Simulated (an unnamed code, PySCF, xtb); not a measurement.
Homolysis of single bonds, series HS-X. Isolated molecules, 0 K electronic values unless said otherwise. One relaxed conformer stands for each flexible species; it need not be the lowest. Strings in code marks are SMILES.

Quantity: homolytic bond dissociation enthalpy at 298 K (no spin–orbit term), in kcal/mol. Enthalpy corrections at 298 K come from GFN2-xTB frequencies (xtb).

Level 1: frozen-core MP2/cc-pVTZ // B3LYP-D3(BJ)/def2-TZVP (unnamed code)
Level 2: B3LYP/3-21G // B3LYP-D3(BJ)/def2-TZVP (PySCF)
Level 3: B3LYP/6-311+G** // B3LYP-D3(BJ)/def2-TZVP (PySCF)
Level 4: BP86/6-31G* // B3LYP-D3(BJ)/def2-TZVP (PySCF)

```csv
species,level 1,level 2,level 3,level 4
"C–C bond of `CCS` (C–C–S–H torsion 62°), giving `[CH2]S` and `[CH3]`",88.4,89.8,77.9,84.7
"Si–S bond of `C[Si](C)(C)S` (C–Si–S–H torsion 180°), giving `C[Si](C)C` and `[SH]`",95.5,76.3,84.2,87.9
"C–S bond of `CCS` (C–C–S–H torsion 62°), giving `[CH2]C` and `[SH]`",76.7,64.5,66.0,72.9
"S–S bond of `SS` (H–S–S–H torsion 90°), giving `[SH]` and `[SH]`",63.8,35.6,53.5,61.7
"C–O bond of `COS` (C–O–S–H torsion 82°), giving `[CH3]` and `[O]S`",61.1,72.9,50.4,55.1
```
